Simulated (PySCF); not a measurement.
Homolysis of single bonds, series Al SiH3-H. All species are isolated molecules in the gas phase. Strings in code marks are SMILES.

The highest occupied spin orbital from two functionals at the same geometries (PBE0-D4/def2-TZVP), both in PySCF: PBE-D3(BJ)/def2-TZVP and B3LYP-D3(BJ)/def2-TZVP. B3LYP has the VWN-RPA correlation part, as in Gaussian. 

```json
[
 {"species": "radical fragment (`[SiH3]`)", "PBE-D3(BJ)/def2-TZVP (eV)": "-5.32"},
 {"species": "radical fragment (`[SiH3][Al][SiH3]`)", "PBE-D3(BJ)/def2-TZVP (eV)": "-4.57"},
 {"species": "radical fragment (`[AlH][SiH3]`)", "PBE-D3(BJ)/def2-TZVP (eV)": "-4.57"},
 {"species": "radical fragment (`[AlH2]`)", "PBE-D3(BJ)/def2-TZVP (eV)": "-4.64"}
]
```

What does B3LYP-D3(BJ)/def2-TZVP give for each?


- radical fragment (`[SiH3]`): -6.09
- radical fragment (`[SiH3][Al][SiH3]`): -5.22
- radical fragment (`[AlH][SiH3]`): -5.25
- radical fragment (`[AlH2]`): -5.38
Over these rows, drawn at random from the members with no instability flagged (it was tested for open shells, ions and some series alone), PBE minus B3LYP-D3(BJ): mean +0.71 eV, from +0.65 eV to +0.78 eV.
